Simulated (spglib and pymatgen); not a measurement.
Cs3Re2N5: tetragonal, a = 14.1074 Å, b = 14.1074 Å, c = 9.8222 Å, α = 90.00°, β = 90.00°, γ = 90.00°.

Question: Give the spacings of the planes (1 3 -1) and (2 -1 -1) and the angle between them.

Answer: d(1 3 -1) = 4.062 Å, d(2 -1 -1) = 5.308 Å, angle between normals 83.4°; both lie in the zone [-4 -1 -7].

Question: Give the spacings of the planes (230) and (320) and the angle between them.

Answer: d(230) = 3.913 Å, d(320) = 3.913 Å, angle between normals 22.6°; both lie in the zone [0 0 -1].

Question: Give the spacings of the planes (-2 3 -1) and (3 -1 -1) and the angle between them.

Answer: d(-2 3 -1) = 3.635 Å, d(3 -1 -1) = 4.062 Å, angle between normals 121.0°; both lie in the zone [-4 -5 -7].

The structure is the DFT-relaxed one (GGA, GGA+U or r2SCAN) of Materials Project entry mp-1118943. By spglib and pymatgen, symprec 0.01 Å.
